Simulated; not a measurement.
# Sc2NO2 MXene monolayer in a perpendicular field, part 2 of 2

Aim: how the Sc2NO2 MXene monolayer screens a field along its normal, and what the field does to its bands. A positive field points along +c.

Plane-wave DFT, PBE-D3(BJ), built-in PAW.

So far. Step 2 (Relaxation): The lattice constant a goes from 3.155 to 3.228 Å.

## Step 3: Atoms held, field 0, start network

A sawtooth potential applies the field, turning back in the middle of the vacuum. With the dipole correction the typed value is the field outside the slab. The induced dipole is small, so the SCF threshold is tight.

The cell differs from the one that the last finished run ended in (c 40.822 → 22.406 Å).

The input, input.yaml:

```yaml
crystal:
  lattice:
    - [3.2275995856, 0.0, 0.0]
    - [-1.6137997928, 2.7951832344, 0.0]
    - [0.0, 0.0, 22.4055321572]
  atoms:
    - { symbol: O, position: [0.3333333333, 0.6666666667, 0.4016865092] }
    - { symbol: Sc, position: [0.6666666667, 0.3333333333, 0.4370347438] }
    - { symbol: "N", position: [0.0, 0.0, 0.5] }
    - { symbol: Sc, position: [0.3333333333, 0.6666666667, 0.5629652562] }
    - { symbol: O, position: [0.6666666667, 0.3333333333, 0.5983134908] }
kpoints:
  mp_grid: { grid: [18, 18, 1] }
  band_path:
    path: [[0, 0, 0], [0.5, 0, 0], [0.33333333, 0.33333333, 0], [0, 0, 0]]
    npoints: 16
hamiltonian:
  xc: pbe
  dispersion: d3bj
scf:
  occupations: { method: fermi_dirac, width: 0.02585 }
  convergence: { dr2_threshold: 1.0e-10 }
efield:
  axis: 3
  dipole_correction: true
  ramp_position: 0.97
  ramp_width: 0.06
  amplitude: 0
output:
  dos: { projected: true, e_range: [-6, 5] }
  write_potential: true
  write_density: true
  volumetric_format: npy
  elf: true
```

On the command line:

```bash
$ dft run input.yaml --threads 2 --pin off --max-ram 3072MiB --backend cpu --events-out ev --progress --plain --runs-dir out
```

Numbers of over 12 decimals in the logs are rounded to 6 here.

The log of the run:

```text
[...]
Crystal: 5 atoms, lattice volume = 202.137 Å³
Basis set: ecut = 420 eV, 4011 PW (Γ)
Bands: 25, of which v1, the nominal top of the filled ones, is band 20 counted from 1 (19 counted from 0)
Symmetry: 6 space group operations
k-points: 37 of 324 (time reversal used)
[...]
SCF iter   1: F=—  HF=-5798.247764 eV  |F-HF|=—  |Δ(HF+E_count)|=         —  Δρ=4.10e-3  dr2=2.19e-2  ethr=1.77e-3  p=0.000 e·Å  D=8.05e-14 V/Å  ΔV_dip=-0.00 eV  dr2_dipole=3.15e-10  V_vac-E_F(+/−)=7.29/7.29 eV  ⟨swp⟩=6.4  Hψ=4344  notcnv=0
efield: sawtooth ramp at fractional position 0.9700 (set: `efield.ramp_position`, or a place that a band, a saddle search or an elastic batch's reference lends), width 0.0600; the density the first Hamiltonian is built on has a dipole p = 0.000 e·Å; the dipole correction subtracts the counter field D = 8.05e-14 V/Å, which shifts the + side's vacuum level by -0.00 eV against the − side's; the planar-averaged density in the ramp window peaks in size at 4.2e-6 e/Å³
[...]
SCF iter   2: F=—  HF=-5798.248004 eV  |F-HF|=—  |Δ(HF+E_count)|=   2.40e-4  Δρ=1.84e-3  dr2=3.45e-3  ethr=5.61e-5  p=0.000 e·Å  D=1.41e-7 V/Å  ΔV_dip=-0.00 eV  dr2_dipole=9.45e-13  V_vac-E_F(+/−)=7.30/7.30 eV  ⟨swp⟩=2.9  Hψ=1879  notcnv=0  defer=37
[...]
SCF iter  10: F=-5798.247229 eV  HF=-5798.247229 eV  |F-HF|=4.82e-11  |Δ(HF+E_count)|=  4.55e-11  Δρ=1.62e-7  dr2=3.94e-11  ethr=1.00e-12  p=-0.000 e·Å  D=-3.59e-9 V/Å  ΔV_dip=0.00 eV  dr2_dipole=5.96e-16  V_vac-E_F(+/−)=7.31/7.31 eV  ⟨swp⟩=8.7  Hψ=3783  notcnv=0
SCF 1 converged in 10 iterations: F = -5798.247229 eV  dr2 = 3.94e-11
[...]
NSCF: frozen V_eff on 49 k-points
efield: sawtooth ramp at fractional position 0.9700 (kept from the solve that this one continues, or follows in the run), width 0.0600; the density the first Hamiltonian is built on has a dipole p = -0.000 e·Å; the dipole correction subtracts the counter field D = -3.59e-9 V/Å, which shifts the + side's vacuum level by +0.00 eV against the − side's; the planar-averaged density in the ramp window peaks in size at 1.6e-6 e/Å³
[...]
SCF converged after 10 iterations
Free energy (F): -5798.247229 eV
[...]
Internal energy: -5798.240382 eV  (E = F + TS)
E sigma→0 (E₀):  -5798.243806 eV
Entropy (-TS):   -0.006847 eV (-1.369 meV/atom)
Fermi energy:    -2.653496 eV
Dipole field:    D = 0.000000 V/Å  (p = 0.000000 e·Å, saw-weighted, corrected)
Work function:   Φ+ = 7.3109 eV   Φ− = 7.3110 eV
Levels:          The Fermi level and band energies are counted from a zero that moves with the ramp; work functions are not
[...]
--- Band table (eV; the first three rows and the last of 37) ---
  k-point 0: bands = [... 16 lower, -4.5727, -2.7070, -2.0596, -2.0596, 1.9512, 1.9512, 2.1225, 2.7527, ... 1 higher]
  k-point 1: bands = [... 16 lower, -4.5376, -2.6511, -2.2111, -2.1146, 1.9580, 2.0216, 2.0830, 2.7466, ... 1 higher]
  k-point 2: bands = [... 16 lower, -4.4487, -2.6255, -2.5040, -2.2613, 1.8274, 2.1699, 2.2082, 2.7410, ... 1 higher]
  k-point 36: bands = [... 16 lower, -4.2392, -4.0403, -3.2202, -3.2202, 1.8987, 2.5294, 2.5294, 2.8097, ... 1 higher]
```

Run time: 36 s. Hardware: 2 threads of Intel Xeon at 2.50GHz (Skylake/Cascade Lake), shared host; peak memory 0.55 GiB; 69 s of CPU time.

Reading the cycles: dr2 is the Hartree energy of the density residual (eV), the measure of convergence; HF is the Harris–Foulkes estimate of the energy, which meets the free energy F at convergence.

This step gave:

- energy at zero smearing: -5798.2438 eV
- work function, upper face: 7.311 eV
- dipole along the normal: 3.25e-8 e·Å

Running mean over a fixed 2.5 Å (it still follows the layers) of the planar mean; the ramp of the sawtooth is left out. Table of electron's electrostatic potential energy less the Fermi level by z:

```tsv
z (Å)	electron's electrostatic potential energy less the Fermi level (eV)
3	7.31
4	7.31
5	7.31
6	7.30
7	7.09
8	3.16
9	-3.76
10	-6.87
11	-4.96
12	-6.52
13	-5.36
14	0.218
15	6.29
16	7.28
17	7.31
18	7.31
19	7.31
```

The density of states has structure finer than the step of the table below, so its rows give means over 0.25 eV, whole bins alone (the curve runs from -6 to 1.99 eV). Peaks (eV: height): -3.130: 12.1, -2.580: 13.6, -2.500: 12.0, -2.360: 15.4, -1.840: 16.1, -0.600: 14.8, -0.460: 20.8.

Density of states against energy, zero at the Fermi level; means over each step:

```tsv
energy (eV)	density of states (states/eV a cell)
-4.00	0
-3.75	0.00619
-3.50	1.13
-3.25	3.26
-3.00	3.77
-2.75	3.05
-2.50	8.88
-2.25	7.40
-2.00	7.66
-1.75	9.36
-1.50	3.87
-1.25	0.471
-1.00	1.73
-0.75	4.89
-0.50	9.42
-0.25	2.87
0.00	2.42
0.25	1.90
0.50	0.496
0.75	0
```

Projected DOS per atom over height of the atomic layer and energy from the Fermi level. Layers: O Sc N Sc O from below.

Ten even steps from '_' (0.00 states/eV) to '@' (3.35 states/eV), each cell a mean:
```
__________
__________
__________
__________
____::____
..__==__..
::__@@__::
==..**..==
____..____
--______--
@@::::::@@
**::--::**
##::--::##
..__::__..
....::....
__________
__________
__________
__________
__________
__________
__________
```
Columns: height of the atomic layer (Å) from 9 to 13.4 (not evenly spaced); rows upwards: energy from the Fermi level (eV) from -5.96 to 1.96.

The electronic bands at the labelled points (eV, zero at the Fermi level):

```tsv
point	band 17	band 18	band 19	band 20	band 21	band 22	band 23	band 24
Γ	-1.92	-0.05	0.59	0.59	4.60	4.60	4.78	5.41
halfway	-1.73	-0.81	-0.11	0.11	4.22	5.16	5.34	5.69
M	-1.34	-0.91	-0.47	-0.46	4.22	5.48	5.70	5.71
halfway	-1.62	-0.98	-0.61	-0.47	4.47	5.34	5.36	5.52
K	-1.59	-1.39	-0.57	-0.57	4.55	5.18	5.18	5.46
halfway	-1.85	-0.74	-0.39	0.02	4.30	5.17	5.52	5.72
Γ	-1.92	-0.05	0.59	0.59	4.60	4.60	4.78	5.41
```

Electrostatic potential energy in the ca plane at fractional y = 0.333, with atoms of Sc and O within 0.2 Å of it. With pseudopotentials it is smooth inside the atoms' cores, unlike the true potential.

Values in eV, 5 rows by 16 columns, each cell a mean:
```
  5   5   5   5   5   4  -7 -27  -6   0  -8  -7   5   5   5   5
  5   5   5   5   4   3 -15 -41 -14   1 -21 -26   5   5   5   5
  5   5   5   5   5   3  -7 -28  -7   0  -8  -8   5   5   5   5
  5   5   5   5   5   4   1  -3   0  -4  -9   1   4   5   5   5
  5   5   5   5   5   4   1  -3   0  -4  -9   1   4   5   5   5
```
Columns run along c (16.0 Å, from fractional 0.11 to 0.83 of the cell; values clipped at the 3rd and 97th percentile), rows up along a (3.2 Å). Atoms in or near the plane, at fractional coordinates: Sc at (0.44, 0.67), O at (0.60, 0.67).

ELF in the ca plane at fractional y = 0.333, with atoms of Sc and O within 0.2 Å of it. It is the smooth field of the valence electrons, not physical close to the nuclei.

Ten even steps from '0' (0.00) to '9' (0.81), each cell a mean:
```
00000000000000000011114552243113699752000000
00000000000000000000058686111138989973100000
00000000000000000000177267100148858974100000
00000000000000000000048785111137999973100000
00000000000000000012223441243112588742000000
00000000000000000135663112685212122210000000
00000000000000000136886214786223100000000000
00000000000000000125652112685211123210000000
```
Columns run along c (16.0 Å, from fractional 0.06 to 0.78 of the cell), rows up along a (3.2 Å). Atoms in or near the plane, at fractional coordinates: Sc at (0.44, 0.67), O at (0.60, 0.67).

Valence density in the ca plane at fractional y = 0.333, with atoms of Sc and O within 0.2 Å of it. It is the smooth field of the valence electrons, not physical close to the nuclei.

Values in e/Å³, 5 rows by 16 columns, each cell a mean:
```
0.0 0.0 0.0 0.0 0.0 0.0 0.0 0.2 2.2 0.5 0.1 0.6 1.3 0.1 0.0 0.0
0.0 0.0 0.0 0.0 0.0 0.0 0.0 0.5 6.2 1.2 0.1 1.7 4.4 0.1 0.0 0.0
0.0 0.0 0.0 0.0 0.0 0.0 0.0 0.2 2.4 0.5 0.1 0.7 1.4 0.1 0.0 0.0
0.0 0.0 0.0 0.0 0.0 0.0 0.0 0.3 0.3 0.3 0.3 0.3 0.1 0.0 0.0 0.0
0.0 0.0 0.0 0.0 0.0 0.0 0.0 0.3 0.2 0.3 0.3 0.3 0.1 0.0 0.0 0.0
```
Columns run along c (16.0 Å, from fractional 0.06 to 0.78 of the cell), rows up along a (3.2 Å). Atoms in or near the plane, at fractional coordinates: Sc at (0.44, 0.67), O at (0.60, 0.67).

The work function of the upper face is 7.31 eV.

## Step 4: Single point, field 0.1 V/Å

Edit input.yaml of step 3 so:

```diff
@@ -25,7 +25,6 @@
   dipole_correction: true
-  ramp_position: 0.97
-  ramp_width: 0.06
-  amplitude: 0
+  ramp_position: 0.9379
+  ramp_width: 0.1243
+  amplitude: 0.1
 output:
-  dos: { projected: true, e_range: [-6, 5] }
   write_potential: true
@@ -33,2 +32 @@
   volumetric_format: npy
-  elf: true
```

The log of the run:

```text
[...]
Crystal: 5 atoms, lattice volume = 202.137 Å³
Basis set: ecut = 420 eV, 4011 PW (Γ)
Bands: 25, of which v1, the nominal top of the filled ones, is band 20 counted from 1 (19 counted from 0)
Symmetry: 6 space group operations
k-points: 37 of 324 (time reversal used)
[...]
k-point 0: bands = [... 16 lower, -4.5729, -2.7072, -2.0599, -2.0599, 1.9507, 1.9507, 2.1221, 2.7526, ... 1 higher]
  k-point 1: bands = [... 16 lower, -4.5378, -2.6513, -2.2113, -2.1148, 1.9574, 2.0211, 2.0829, 2.7465, ... 1 higher]
  k-point 2: bands = [... 16 lower, -4.4489, -2.6257, -2.5042, -2.2616, 1.8268, 2.1697, 2.2077, 2.7409, ... 1 higher]
  k-point 36: bands = [... 16 lower, -4.2306, -4.0405, -3.2310, -3.2098, 1.8983, 2.5137, 2.5444, 2.8095, ... 1 higher]
[key lines of the parts left out:]
SCF converged after 15 iterations
Free energy (F): -5798.248593 eV
Fermi energy:    -2.653728 eV
Dipole field:    D = 0.024425 V/Å  (p = 0.027284 e·Å, saw-weighted, corrected)
```

Wall time 42 s (2 threads); peak memory 0.54 GiB; 78 s of CPU time.

The dipole is 0.0273 e·Å.

## Step 5: Atoms held, field -0.1 V/Å

Edit input.yaml of step 4 so:

```diff
@@ -27,3 +27,3 @@
   ramp_width: 0.1243
-  amplitude: 0.1
+  amplitude: -0.1
 output:
```

The log of the run:

```text
[...]
Crystal: 5 atoms, lattice volume = 202.137 Å³
Basis set: ecut = 420 eV, 4011 PW (Γ)
Bands: 25, of which v1, the nominal top of the filled ones, is band 20 counted from 1 (19 counted from 0)
Symmetry: 6 space group operations
k-points: 37 of 324 (time reversal used)
[...]
k-point 0: bands = [... 16 lower, -4.5728, -2.7071, -2.0597, -2.0597, 1.9508, 1.9508, 2.1223, 2.7528, ... 1 higher]
  k-point 1: bands = [... 16 lower, -4.5376, -2.6511, -2.2112, -2.1147, 1.9575, 2.0213, 2.0830, 2.7466, ... 1 higher]
  k-point 2: bands = [... 16 lower, -4.4488, -2.6255, -2.5041, -2.2614, 1.8270, 2.1698, 2.2078, 2.7411, ... 1 higher]
  k-point 36: bands = [... 16 lower, -4.2304, -4.0403, -3.2308, -3.2096, 1.8984, 2.5139, 2.5445, 2.8097, ... 1 higher]
[key lines of the parts left out:]
SCF converged after 15 iterations
Free energy (F): -5798.248593 eV
Fermi energy:    -2.653558 eV
Dipole field:    D = -0.024425 V/Å  (p = -0.027284 e·Å, saw-weighted, corrected)
```

Elapsed: 40 s, on 2 threads; peak memory 0.53 GiB.

The dipole is -0.0273 e·Å.

## Step 6: Response, atoms held

This step: plane-wave DFT, PBE-D3(BJ), built-in PAW; response to a field along the normal, atoms held.

The dipoles give the slope, and the difference of two potentials shows where the field is screened.

This step gave:

```
equivalent conductor thickness p/(ε₀AE) : 5.472 Å
distance between the outer atoms        : 4.406 Å
```

Table of dipole of the cell by applied field:

```tsv
applied field (V/Å)	dipole of the cell (e·Å)
-0.1000	-0.0273
0.0000	3.2e-8
0.1000	0.0273
```

Local field over the applied field, running mean. From the potentials at -0.1 and 0.1 V/Å; running mean over 2.5 Å. Local field over applied field against z:

```tsv
z (Å)	local field over applied field
4.03	1.000
4.48	1.000
4.78	1.000
5.23	0.999
5.53	0.997
5.97	0.991
6.42	0.974
6.72	0.949
7.17	0.877
7.47	0.800
7.92	0.660
8.36	0.501
8.66	0.395
9.11	0.257
9.41	0.185
9.86	0.111
10.31	0.0765
10.61	0.0702
11.05	0.0777
11.35	0.0777
11.80	0.0702
12.10	0.0765
12.55	0.111
13.00	0.185
13.29	0.257
13.74	0.395
14.04	0.501
14.49	0.660
14.94	0.800
15.24	0.877
15.68	0.949
15.98	0.974
16.43	0.991
16.88	0.997
17.18	0.999
17.63	1.000
17.92	1.000
18.37	1.000
```

The induced electron density oscillates, so the rows of the table below give means over windows of 0.5 Å about each position, cut where the curve ends. Its maxima inside the range that stand out by 2 % of the span (Å: e/Å³ per V/Å): 8.36: 0.00385, 9.26: 0.00191, 10.75: 6.8e-4, 12.40: 7.2e-4, 13.44: -0.00116. Its minima: 8.96: 0.00116, 10.01: -7.2e-4, 11.65: -6.8e-4, 13.14: -0.00191, 14.04: -0.00385.

Electrons, planar mean, per unit field. The induced electron density by z; means over each step:

```tsv
z (Å)	induced electron density (e/Å³ per V/Å)
4.5	6.6e-7
5.0	2.7e-6
5.5	1.1e-5
6.0	4.0e-5
6.5	1.4e-4
7.0	4.6e-4
7.5	0.00128
8.0	0.00290
8.5	0.00328
9.0	0.00159
9.5	8.1e-4
10.0	-5.5e-4
10.5	2.3e-4
11.0	3.8e-4
11.5	-5.0e-4
12.0	-4.5e-5
12.5	5.0e-4
13.0	-0.00116
13.5	-0.00168
14.0	-0.00353
14.5	-0.00257
15.0	-0.00108
15.5	-3.6e-4
16.0	-1.1e-4
16.5	-3.1e-5
17.0	-8.1e-6
17.5	-2.1e-6
18.0	-5.1e-7
```

By hand: between -0.1 and 0.1 V/Å the dipole changes by 0.05457 e·Å, a slope of 0.2728 e·Å²/V. A perfect conductor of thickness t has p = ε₀AEt, so t = 180.95 × 0.2728 / 9.022 = 5.47 Å (e/ε₀ = 180.95 V·Å, A in Å²).

The induced dipole is that of a conductor 5.47 Å thick.

## Step 7: Outcome

| Item | Value |
| --- | --- |
| gap without field | none |
| work function, upper face | 7.31 eV |
| equivalent conductor thickness, atoms held | 5.47 Å |

In words: The induced dipole equals that of a perfect conductor 5.47 Å thick, while the outer atoms lie 4.41 Å apart. There is no gap over 0.03 eV, with or without the field. The first relaxation ran with spin and lost its moment, and the later runs have none; other magnetic states were not tried. The MXene's terminations sit over the metal atoms of its far layer; the site over carbon or nitrogen, which some compounds prefer, was not run.

[Logs are printed without paths, hosts, clocks, repeated set-up lines and the standing remarks that a program may print on its own settings, such as how far it seeks lower states.]

[Hosts, paths, dates, database ids (printed as entryN), source tags and the programs' standing remarks are cut or masked in the printed files.]

[Maps of the electrostatic potential energy from the program leave out the sawtooth potential of an applied field or a dipole correction, so their vacuum need not be flat; planar profiles and work functions include it.]

[The density of states shown here was stored with 400 of the rows of the run's finer table, so its peaks can read low, often by over a quarter, or be missed, and its means over a window can be off by a tenth or more.]
